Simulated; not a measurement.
The Mg1–I3 bond of FIMg (SMILES [F][Mg][I]) is stretched (multiplicity 1, the rest rigid).
Geometry at rest (charge 0, multiplicity 1):
```xyz
3

Mg     0.0000     0.0000    -1.6006
F      0.0000     0.0000    -3.3514
I      0.0000     0.0000     0.9315
```

Correlated levels freeze the cores. Filled d and f shells under p-block atoms count as core.

The values were computed with Gaussian orbitals.  In def2 rows elements past Kr take small-core potentials, without spin–orbit coupling.

Energies above the point at 2.532 Å (the B3LYP-D3(BJ) bond length), FIC-MRCISD+Q on CASSCF(6,4)/def2-TZVPPD (kcal/mol): 10.19 at 2.279 Å; 4.40 at 2.785 Å; 81.39 at 8.103 Å.

**Question.** Take the last value as the depth D of a Morse curve D(1 − e^(−a(R − R₀)))², fit a and R₀ to the two near points, and test it at 3.418 and 4.431 Å.

**Answer.** 
With D = 81.4, both near points (counted from the curve's value at 2.532 Å) are met by a = 1.12 Å⁻¹ and R₀ = 2.549 Å, so k = 2Da² = 206 kcal/(mol Å²). The curve then gives 31.6 and 62.9 kcal/mol; the level itself gives 32.6 and 69.4, so Morse is off by -0.9 and -6.5.

Doubts at one or more of the structures used: active orbitals that take no part (FIC-MRCISD+Q on CASSCF(6,4)/def2-TZVPPD).
